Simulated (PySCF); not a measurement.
SMILES [GeH3][GeH2] (H5Ge2), doublet, PBE0/def2-SVP optimised geometry.

```
7

Ge    -0.52    -0.73     0.00
Ge    -1.48    -2.08    -1.77
H     -1.03     0.73     0.00
H      1.03    -0.73     0.00
H     -0.97    -3.53    -1.64
H     -3.02    -2.07    -1.63
H     -1.11    -1.55    -3.17
```

Density from unrestricted PBE0/def2-TZVP (PySCF) at that geometry.

Minimum of the electron density along straight lines between bonded atoms, close to the bond critical point (lines longer than 1.1 times the sum of covalent radii, or with two minima, are not listed):

| bond | length / Å | ρ at the minimum / e bohr⁻³ | ∇²ρ there / e bohr⁻⁵ | position (fraction from the first atom) |
|---|---|---|---|---|
| Ge1–Ge2 | 2.422 | 0.085 | -0.08 | 0.51 |
| Ge1–H3 | 1.546 | 0.130 | 0.05 | 0.59 |
| Ge1–H4 | 1.546 | 0.130 | 0.05 | 0.59 |
| Ge2–H5 | 1.539 | 0.132 | 0.06 | 0.59 |
| Ge2–H6 | 1.539 | 0.132 | 0.06 | 0.59 |
| Ge2–H7 | 1.544 | 0.131 | 0.06 | 0.59 |
